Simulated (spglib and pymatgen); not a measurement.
**TmNiAs in P6₃/mmc**

Space group P6₃/mmc (No. 194); a = 4.0026 Å, b = 4.0026 Å, c = 15.0162 Å, α = 90.00°, β = 90.00°, γ = 120.00°

| atom | site | symmetry | x | y | z |
|---|---|---|---|---|---|
| Tm | 2b | -6m2 | 0.0000 | 0.0000 | 0.2500 |
| Tm | 2a | -3m. | 0.0000 | 0.0000 | 0.0000 |
| Ni | 4f | 3m. | 0.3333 | 0.6667 | 0.1360 |
| As | 4f | 3m. | 0.6667 | 0.3333 | 0.1200 |

Task: What layers does a cut along (110) meet, and what is the surface unit cell?

Result: Surface mesh 6.933 Å × 15.016 Å, angle 90.0°, area 104.10 Å². The stacking repeats (up to a lateral shift) every 2.001 Å. Layers (atoms within 0.1 Å grouped), per mesh:

| layer | height (Å) | atoms | gap to next (Å) |
|---|---|---|---|
| 1 | 0.00 | As4 Ni4 Tm4 | 2.00 |

The structure is the DFT-relaxed one (GGA, GGA+U or r2SCAN) of Materials Project entry mp-1207672. Worked out with spglib and pymatgen to 0.01 Å.
